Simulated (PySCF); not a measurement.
Gas-phase reaction: Al + 3 CH3 ⇌ Al(CH3)3

Energies from PySCF, thermal terms from the rigid-rotor harmonic-oscillator model, ideal gas at 1 bar. † marks an energy on the PBE0/def2-TZVP geometry and frequencies; other levels use their own. 6-31G* has spherical d functions here. Open shells (unrestricted): Al (multiplicity 2), CH3 (multiplicity 2); the rest are closed-shell singlets. Spin-orbit splitting is ignored; it lowers the true energy and changes the entropy of Al. B3LYP is the form with VWN-RPA correlation.

LDA/def2-TZVP† gives ΔH°(298 K) = -979 kJ.

What do B3LYP/6-31G*, ωB97M-V/def2-TZVP†, ωB97X-V/def2-TZVP† give?

B3LYP/6-31G*: -775 kJ; ωB97M-V/def2-TZVP†: -846 kJ; ωB97X-V/def2-TZVP†: -850 kJ. For scale, ΔH°(298 K) is -979 kJ at this level, -846 kJ at ωB97M-V/def2-TZVP†, and runs from -979 to -546 kJ over the 18 levels computed.
